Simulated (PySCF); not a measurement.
Gas-phase reaction: MgH2 + 2 Cl2 → MgCl2 + 2 HCl

Energies from PySCF, thermal terms from the rigid-rotor harmonic-oscillator model, ideal gas at 1 bar. † marks an energy on the PBE0/def2-TZVP geometry and frequencies; other levels use their own. All species are closed-shell singlets. MgH2: computed as isolated molecules; such fragments, hydroxides, amides, oligomers or adducts are transient or little studied in the gas.

PBE0/def2-TZVP gives ΔH°(298 K) = -714 kJ.

What do r2SCAN/def2-TZVP†, M06-2X/def2-TZVP†, PBE/def2-TZVP† give?

r2SCAN/def2-TZVP†: -733 kJ; M06-2X/def2-TZVP†: -726 kJ; PBE/def2-TZVP†: -680 kJ. For scale, ΔH°(298 K) is -714 kJ at this level, -714 kJ at ωB97M-V/def2-TZVP†, and runs from -815 to -677 kJ over the 19 levels computed († marks an energy on the PBE0/def2-TZVP geometry).
